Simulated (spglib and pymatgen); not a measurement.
Data:

```xyz
10
Lattice="7.5763 0.0000 0.0000 0.0000 7.5763 0.0000 0.0000 0.0000 4.3630" Properties=species:S:1:pos:R:3 pbc="T T T"
Ce     2.4153     6.2034     2.1815
Ce     5.1611     1.3729     2.1815
Ce     1.3729     2.4153     2.1815
Ce     6.2034     5.1611     2.1815
In     0.0000     0.0000     0.0000
In     3.7882     3.7882     0.0000
Ge     4.6735     6.6910     0.0000
Ge     2.9028     0.8854     0.0000
Ge     0.8854     4.6735     0.0000
Ge     6.6910     2.9028     0.0000
```

Determine the space group and list the independent atoms.

Tetragonal, point group 4/mmm, Pearson symbol tP10; the primitive cell holds 10 atoms. Sites, in one of the equivalent choices of origin:

Space group P4/mbm (No. 127); a = b = 7.5763 Å, c = 4.3630 Å, α = β = γ = 90.00°

| atom | site | symmetry | x | y | z |
|---|---|---|---|---|---|
| Ce | 4h | m.2m | 0.1812 | 0.3188 | 0.5000 |
| In | 2a | 4/m.. | 0.0000 | 0.0000 | 0.0000 |
| Ge | 4g | m.2m | 0.3831 | 0.1169 | 0.0000 |

The structure is the DFT-relaxed one (GGA, GGA+U or r2SCAN) of Materials Project entry mp-20959. Analysis: spglib and pymatgen, 0.01 Å.
